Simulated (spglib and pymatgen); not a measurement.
Simulated powder pattern, Fe Kα, λ = 1.93735 Å (kinematic, ideal powder, no thermal factors, no anomalous dispersion; the 14 strongest lines at most, above 1 %, up to 2θ = 90°):

| 2θ (°) | I/Imax (%) |
|---|---|
| 16.09 | 4.8 |
| 41.24 | 7.0 |
| 46.64 | 31 |
| 49.65 | 100 |
| 54.40 | 23 |
| 57.11 | 4.7 |
| 58.00 | 9.3 |
| 64.82 | 2.7 |
| 68.08 | 4.1 |
| 70.48 | 4.1 |
| 74.41 | 2.1 |
| 76.72 | 4.1 |
| 86.57 | 33 |
| 88.81 | 8.7 |

Q: Pick the candidate that matches the pattern.
A) EuRh3C, Pm-3m (No. 221), a = b = c = 4.2231 Å, α = β = γ = 90.00°
B) Nb4Rh2C, Fd-3m, origin choice 1 (No. 227), a = b = c = 11.9888 Å, α = β = γ = 90.00°
C) PrRhC2, Amm2 (No. 38), a = 3.7760 Å, b = 4.7367 Å, c = 6.6528 Å, α = β = γ = 90.00°
D) Dy8Rh5C12, C2/m (No. 12), a = 27.9402 Å, b = 3.5570 Å, c = 7.4184 Å, α = γ = 90.00°, β = 93.95°

A: B, Nb4Rh2C, Fd-3m, origin choice 1 (No. 227), a = b = c = 11.9888 Å, α = β = γ = 90.00°

Other candidates: PrRhC2, DFT-relaxed, Materials Project mp-999287; Dy8Rh5C12, DFT-relaxed, Materials Project mp-1192193; EuRh3C, DFT-relaxed, Materials Project mp-21076.

The structure is the DFT-relaxed one (GGA, GGA+U or r2SCAN) of Materials Project entry mp-1194192. Analysis: spglib and pymatgen, 0.01 Å.
